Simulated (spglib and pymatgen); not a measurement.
This cell was written in a non-standard basis with a shifted origin.

```
CELL_PARAMETERS angstrom
     -3.58418    -4.51998    11.58329
      4.22727    -0.39063     2.12925
     -2.50912     2.23015     0.09385
ATOMIC_POSITIONS crystal
  Er 0.17866 0.29091 0.13898
  Er 0.91494 0.55463 0.40270
  Mg 0.54680 0.92277 0.77084
  Mg 0.38203 0.58754 0.93561
  Mg 0.71157 0.25800 0.60607
  Ru 0.04680 0.92277 0.27084
```

### Question
Determine the space group and list the independent atoms.

### Answer
Tetragonal, point group 4/mmm, Pearson symbol tP6; the primitive cell holds 6 atoms. Sites, in one of the equivalent choices of origin:

Space group P4/mmm (No. 123); a = 3.358 Å, b = 3.358 Å, c = 12.497 Å, α = 90.00°, β = 90.00°, γ = 90.00°

```tsv
atom	site	symmetry	x	y	z
Er	2h	4mm	0.5000	0.5000	0.1319
Mg	2g	4mm	0.0000	0.0000	0.3352
Mg	1d	4/mmm	0.5000	0.5000	0.5000
Ru	1a	4/mmm	0.0000	0.0000	0.0000
```

The structure is the DFT-relaxed one (GGA, GGA+U or r2SCAN) of Materials Project entry mp-1018684. Worked out with spglib and pymatgen to 0.01 Å.
